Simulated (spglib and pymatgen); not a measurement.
## Sm2Ge5Pt3 structure problem

```
Sm2Ge5Pt3
1.0
   -5.13577     5.94259     3.16093
    5.13577    -5.94259     3.16093
    5.13577     5.94259    -3.16093
Sm Ge Pt
4 10 6
Direct
  0.36918   0.22950   0.59868
  0.63082   0.77050   0.40132
  0.13082   0.72950   0.86032
  0.86918   0.27050   0.13968
  0.25000   0.75000   0.50000
  0.75000   0.25000   0.50000
  0.47794   0.25000   0.22794
  0.52206   0.75000   0.77206
  0.02206   0.25000   0.77206
  0.97794   0.75000   0.22794
  0.60489   0.34511   0.95000
  0.39511   0.65489   0.05000
  0.89511   0.84511   0.74022
  0.10489   0.15489   0.25978
  0.75000   0.75000   0.00000
  0.25000   0.25000   0.00000
  0.13869   0.38879   0.52748
  0.86131   0.61121   0.47252
  0.36131   0.88879   0.25010
  0.63869   0.11121   0.74990
```

Task: Compute the reciprocal basis b1, b2, b3 (a_i·b_j = 2π δ_ij).

Result: rows in 1/Å:
```
0.0000  0.5287  0.9939
0.6117  0.0000  0.9939
0.6117  0.5287  0.0000
```

Zone volume 0.6428 Å⁻³.

Task: How many irreducible k-points remain of a Γ-centred 6×6×6 mesh, with time reversal?

Result: 46 of 216.

Task: Give a standard band path and its points in this reciprocal basis.

Result: This is not unique; one that fits is the path of Hinuma et al. (seekpath, lattice type oI3): Γ–X, X–F_0, Σ_0–Γ, Γ–Λ_0, G_0–X, Γ–R, R–W, W–S, S–Γ, Γ–T, T–W.

| point | k1 | k2 | k3 |
|---|---|---|---|
| Γ | 0.0000 | 0.0000 | 0.0000 |
| X | 0.5000 | -0.5000 | 0.5000 |
| F_0 | 0.4367 | -0.4367 | 0.5633 |
| Σ_0 | -0.4367 | 0.4367 | 0.4367 |
| Λ_0 | 0.3207 | 0.3207 | -0.3207 |
| G_0 | 0.6793 | -0.3207 | 0.3207 |
| R | 0.0000 | 0.5000 | 0.0000 |
| W | 0.2500 | 0.2500 | 0.2500 |
| S | 0.5000 | 0.0000 | 0.0000 |
| T | 0.0000 | 0.0000 | 0.5000 |

Structure: Materials Project mp-1188952, relaxed with DFT. By spglib and pymatgen, symprec 0.01 Å.
